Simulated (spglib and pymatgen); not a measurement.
**Tb$_{11}$In$_{9}$Ni$_{4}$ structure problem**

An unreduced description of a crystal follows.

```
CELL_PARAMETERS angstrom
      7.36072   -10.68759    -3.63734
    -14.72144     0.00000     3.63734
     -7.36072    10.68759     0.00000
ATOMIC_POSITIONS crystal
  In 0.44485 0.14740 0.90480
  In 0.16505 0.86760 0.48280
  In 0.10565 0.80820 0.03740
  In 0.72465 0.42720 0.32680
  In 0.78405 0.48660 0.77220
  In 0.02285 0.72540 0.62500
  In 0.86685 0.56940 0.18460
  In 0.57745 0.28000 0.56560
  In 0.31225 0.01480 0.24400
  Ni 0.39465 0.09720 0.65340
  Ni 0.49505 0.19760 0.15620
  Ni 0.69625 0.39880 0.95500
  Ni 0.19345 0.89600 0.85460
  Tb 0.06945 0.27200 0.28020
  Tb 0.44485 0.64740 0.90480
  Tb 0.28625 0.48880 0.06340
  Tb 0.52275 0.72530 0.32470
  Tb 0.75895 0.96150 0.21890
  Tb 0.60345 0.80600 0.74620
  Tb 0.02495 0.22750 0.82690
  Tb 0.13075 0.33330 0.59070
  Tb 0.82025 0.02280 0.52940
  Tb 0.36695 0.56950 0.48490
  Tb 0.86475 0.06730 0.98270
```

**Question.** What is the symmetry of this crystal? Give space group, standard cell and sites.

**Answer.** Orthorhombic, point group mmm, Pearson symbol oS48; the primitive cell holds 24 atoms. Sites, in one of the equivalent choices of origin:

Space group Cmmm (No. 65); a = 14.721 Å, b = 21.375 Å, c = 3.637 Å, α = β = γ = 90.00°

| atom | site | symmetry | x | y | z |
|---|---|---|---|---|---|
| Tb | 8p | ..m | 0.2489 | 0.1710 | 0.0000 |
| Tb | 4i | m2m | 0.0000 | 0.1586 | 0.0000 |
| Tb | 4i | m2m | 0.0000 | 0.3754 | 0.0000 |
| Tb | 4g | 2mm | 0.3141 | 0.0000 | 0.0000 |
| Tb | 2a | mmm | 0.0000 | 0.0000 | 0.0000 |
| In | 8q | ..m | 0.1033 | 0.2641 | 0.5000 |
| In | 8q | ..m | 0.1491 | 0.0711 | 0.5000 |
| In | 2c | mmm | 0.0000 | 0.5000 | 0.5000 |
| Ni | 8q | ..m | 0.3492 | 0.1006 | 0.5000 |

The structure is the DFT-relaxed one (GGA, GGA+U or r2SCAN) of Materials Project entry mp-1191293. By spglib and pymatgen, symprec 0.01 Å.
